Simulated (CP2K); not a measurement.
Band structure of BPt₂ (P1, 6 atoms in the cell).

```
CELL_PARAMETERS angstrom
      2.92831     0.00000     0.00000
     -1.46416     2.53599     0.00000
      0.00000     0.00000    10.35722
ATOMIC_POSITIONS crystal
  B  0.66624 0.33274 0.75111
  B  0.33107 0.66195 0.24915
  Pt 0.67433 0.33732 0.38615
  Pt 0.32824 0.67210 0.61408
  Pt 0.32639 0.66283 0.88384
  Pt 0.67373 0.33307 0.11566
```

Computed with LDA (Pade form), GPW, DZVP-MOLOPT-SR-GTH basis, GTH-PADE potentials (GTH_POTENTIALS) (CP2K 2026.2).

Settings: CUTOFF = 500 Ry; REL_CUTOFF = 60 Ry; SMEAR/METHOD = FERMI_DIRAC; ELECTRONIC_TEMPERATURE = 1578.21 K; KPOINTS/SCHEME = MONKHORST-PACK 8 8 2; GAMMA_CENTERED = T; XC_FUNCTIONAL = PADE; B/BASIS_SET = DZVP-MOLOPT-SR-GTH-q3; B/POTENTIAL = GTH-PADE-q3; Pt/BASIS_SET = DZVP-MOLOPT-SR-GTH-q18; Pt/POTENTIAL = GTH-PADE-q18; METHOD = GPW; EPS_DEFAULT = 1e-10; EXTRAPOLATION = USE_GUESS.

The starting cell comes from a database of computed structures (which also holds hypothetical and non-ambient phases and stackings), without a prior relaxation at this level. Its atoms were displaced at random from the sites of space group no. 194. Spin-orbit coupling is off. Spin polarisation is off. Values carry the incompleteness of an atom-centred basis.

Levels in eV from the Fermi level, bands 36 to 41:
```json
[
 {"point": "Γ", "36": "-2.40", "37": "-2.26", "38": "-2.14", "39": "-1.25", "40": "-1.21", "41": "-0.06"},
 {"point": "M", "36": "-0.84", "37": "-0.77", "38": "-0.62", "39": "-0.19", "40": "0.63", "41": "0.67"},
 {"point": "K", "36": "-0.86", "37": "-0.53", "38": "-0.51", "39": "1.11", "40": "1.99", "41": "2.01"},
 {"point": "A", "36": "-3.00", "37": "-1.61", "38": "-1.60", "39": "-1.53", "40": "-1.52", "41": "0.94"},
 {"point": "L", "36": "-0.90", "37": "-0.72", "38": "-0.66", "39": "0.28", "40": "0.30", "41": "0.84"},
 {"point": "H", "36": "-0.99", "37": "-0.52", "38": "-0.51", "39": "1.83", "40": "1.84", "41": "2.19"}
]
```

Bands cross the Fermi level along this path, so the cell is metallic at this level.

Higher empty bands are left out: an atom-centred basis made for the valence describes them poorly.
